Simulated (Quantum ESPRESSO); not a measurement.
Field gradients of RbH from the PAW reconstruction of the field gradient on a scalar-relativistic PBE ground state (a modified build of Quantum ESPRESSO, JTH datasets). The input of pw.x:

```
&CONTROL
  calculation = 'scf'
  prefix = 'x'
  pseudo_dir = './pseudo'
  outdir = './out'
  tprnfor = .true.
/
&SYSTEM
  ibrav = 0
  nat = 2
  ntyp = 2
  ecutwfc = 60
  ecutrho = 240
  occupations = 'fixed'
  nbnd = 9
/
&ELECTRONS
  conv_thr = 1e-11
/
ATOMIC_SPECIES
Rb 85.468 Rb.GGA_PBE-JTH.UPF
H 1.008 H.GGA_PBE-JTH.UPF
CELL_PARAMETERS angstrom
   -0.000000000000     2.974039200000     3.064161600000
    2.974039200000    -0.000000000000     3.064161600000
    2.974039200000     2.974039200000     0.000000000000
ATOMIC_POSITIONS crystal
Rb     0.500000000000     0.500000000000     0.500000000000
H     -0.000000000000     0.000000000000    -0.000000000000
K_POINTS automatic
7 7 7 0 0 0
```
The cell was made here from a computed Materials Project entry: strained by +2 % along the cube axis and by -1 % across it, atoms relaxed (PBE without dispersion, pw.x of Quantum ESPRESSO, symmetry kept). The parent is RbH in Fm-3m; whether this form has been observed was not checked. Stability against distortions was not tested.

Vzz is the sum of three terms, each taken along its main axis: the smooth valence density, the ions (nucleus and frozen core) with the augmentation charges of all other spheres, and the all-electron minus smooth density in the atom's own sphere. The split hangs on the datasets.  Cores are frozen. Rb had no test against all-electron runs.

| site | smooth valence density | ions and other spheres | own sphere | Vzz (a.u.) |
|---|---|---|---|---|
| Rb (atom 1) | 0.006 | -0.003 | (withheld) | (withheld) |

Task: Fill in the missing entries.

Result: 
- Rb (atom 1), own sphere: 0.119
- Rb (atom 1), Vzz (a.u.): 0.123
